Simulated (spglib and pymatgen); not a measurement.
## K2TiF6: one structure

A powder of K$_{2}$TiF$_{6}$ is trigonal.

Simulated powder pattern, Cu Kα, λ = 1.54184 Å (kinematic, ideal powder, no thermal factors, no anomalous dispersion; the 18 strongest lines at most, above 1 %, up to 2θ = 90°):

```tsv
2θ (°)	I/Imax (%)
18.02	19
19.34	6.6
26.55	67
31.47	31
36.50	6.7
39.25	11
41.63	100
43.51	16
53.11	13
54.68	24
56.04	5.1
64.46	13
65.70	19
69.81	9.7
72.17	6.3
72.78	7.8
80.85	9.2
87.08	5.3
```

Problem. Assign Miller indices and find the cell.

Solution. Centring P, a = 5.6851 Å, b = 5.6851 Å, c = 4.5902 Å, α = 90.00°, β = 90.00°, γ = 120.00°. Lines: 18.02° (1 0 -1 0), 19.34° (0001), 26.55° (1 0 -1 1)+(0 1 -1 1), 31.47° (1 1 -2 0), 36.50° (2 0 -2 0), 39.25° (0002), 41.63° (0 2 -2 1)+(2 0 -2 1), 43.51° (0 1 -1 2)+(1 0 -1 2), 53.11° (2 1 -3 1)+(1 2 -3 1), 54.68° (2 0 -2 2)+(0 2 -2 2), 56.04° (3 0 -3 0), 64.46° (1 2 -3 2)+(2 1 -3 2), 65.70° (2 2 -4 0), 69.81° (1 1 -2 3), 72.17° (1 3 -4 1)+(3 1 -4 1), 72.78° (2 0 -2 3)+(0 2 -2 3), 80.85° (4 0 -4 1)+(0 4 -4 1), 87.08° (3 0 -3 3)+(0 3 -3 3). The structure behind the pattern has space group P-3m1 (No. 164); the lines alone need not fix it.

Structure: Materials Project mp-3970, relaxed with DFT. Worked out with spglib and pymatgen to 0.01 Å.
